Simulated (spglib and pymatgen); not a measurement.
Space group P6₃/mmc (No. 194); a = 2.9100 Å, b = 2.9100 Å, c = 12.7809 Å, α = 90.00°, β = 90.00°, γ = 120.00°

```
atom  site  symmetry       x       y       z
----  ----  --------  ------  ------  ------
B       2d      -6m2  0.6667  0.3333  0.2500
B       4f       3m.  0.6667  0.3333  0.0306
Ru      4f       3m.  0.3333  0.6667  0.1399
```

**Question.** Decompose the zone-centre vibrations into irreducible representations and say which are IR or Raman active.

**Answer.** Point group 6/mmm, 10 atoms in the primitive cell, 30 modes. Γ = 2A1g + 3B1g + 2E1g + 3E2g + 3A2u + 2B2u + 3E1u + 2E2u. Acoustic: A2u + E1u. IR active: 2A2u + 2E1u. Raman active: 2A1g + 2E1g + 3E2g. Silent: 3B1g + 2B2u + 2E2u. (Labels as in phonopy's character tables, standard setting.)

**Question.** State what symmetry allows for the dielectric, piezoelectric and elastic tensors.

**Answer.** 
- Point group = 6/mmm
- Centre of inversion = yes
- Chiral (Sohncke) group = no
- Spontaneous polarisation = forbidden
- Dielectric tensor = 2 independent; non-zero ε11, ε22, ε33
- Piezoelectric tensor = all zero
- Elastic tensor = 5 independent; non-zero C11, C12, C13, C22, C23, C33, C44, C55, C66

(Cartesian frame: a along x, b in the xy plane; Voigt indices.)

Structure: Materials Project mp-13854, relaxed with DFT. Worked out with spglib and pymatgen to 0.01 Å.
